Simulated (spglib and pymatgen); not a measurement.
A powder of Fe is hexagonal.

Simulated powder pattern, Cu Kα, λ = 1.54184 Å (kinematic, ideal powder, no thermal factors, no anomalous dispersion; the 18 strongest lines at most, above 1 %, up to 2θ = 90°):

```tsv
2θ (°)	I/Imax (%)
42.90	26
47.32	25
49.31	100
65.77	13
78.61	15
89.56	16
```

### Question
Index the lines and give the lattice centring and cell parameters.

### Answer
Centring P, a = 2.434 Å, b = 2.434 Å, c = 3.842 Å, α = 90.00°, β = 90.00°, γ = 120.00°. Lines: 42.90° (1 0 -1 0), 47.32° (0002), 49.31° (1 0 -1 1), 65.77° (1 0 -1 2), 78.61° (1 1 -2 0), 89.56° (1 0 -1 3). The structure behind the pattern has space group P6₃/mmc (No. 194); the lines alone need not fix it.

Coordinates from mp-136 of the Materials Project (computed, not measured). (spglib and pymatgen; tolerance 0.01 Å.)
